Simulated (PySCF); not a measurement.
Gas-phase reaction: 2 Ga₂O + 4 H₂ = 2 GaOH + Ga₂H₆

Computed with PySCF and rigid-rotor harmonic-oscillator thermochemistry at 1 bar. † marks an energy on the PBE0/def2-TZVP geometry and frequencies; other levels use their own. MP2 freezes the core. All species are closed-shell singlets. Ga: all electrons, no relativistic terms. GaOH, Ga₂H₆: computed as isolated molecules; such fragments, hydroxides, amides, oligomers or adducts are transient or little studied in the gas. MP2 isn't extrapolated to the basis-set limit; its ΔH°(298 K) is 65.1 kJ in def2-SVP and 46.9 kJ in def2-TZVPP. The harmonic model lacks anharmonicity and excited electronic states, which grow with temperature; levels with a mode under 35 cm⁻¹ are left out. Soft modes under 120 cm⁻¹ make the harmonic entropy rough for Ga₂O.

ΔH° and ΔS° at 298 K: HF/def2-TZVP† 52 kJ, -304 J/K; MP2/def2-SVP† 65 kJ, -304 J/K; PBE0/def2-TZVP 19 kJ, -304 J/K; r2SCAN/def2-TZVP† 29 kJ, -304 J/K; ωB97M-V/def2-TZVP† 51 kJ, -304 J/K; ωB97X-V/def2-TZVP† 24 kJ, -304 J/K.

With the heat capacities included, give log10 K (1 bar) at 1000, 1200, 1400, 1800, 2500 K from HF/def2-TZVP†, MP2/def2-SVP†, PBE0/def2-TZVP, r2SCAN/def2-TZVP†, ωB97M-V/def2-TZVP†, ωB97X-V/def2-TZVP†.


| T (K) | HF/def2-TZVP† | MP2/def2-SVP† | PBE0/def2-TZVP | r2SCAN/def2-TZVP† | ωB97M-V/def2-TZVP† | ωB97X-V/def2-TZVP† |
|---|---|---|---|---|---|---|
| 1000 | -19.4 | -20.1 | -17.7 | -18.2 | -19.4 | -17.9 |
| 1200 | -19.0 | -19.6 | -17.6 | -18.0 | -19.0 | -17.8 |
| 1400 | -18.7 | -19.2 | -17.5 | -17.9 | -18.7 | -17.7 |
| 1800 | -18.3 | -18.7 | -17.3 | -17.6 | -18.3 | -17.5 |
| 2500 | -17.7 | -18.0 | -17.0 | -17.3 | -17.7 | -17.1 |
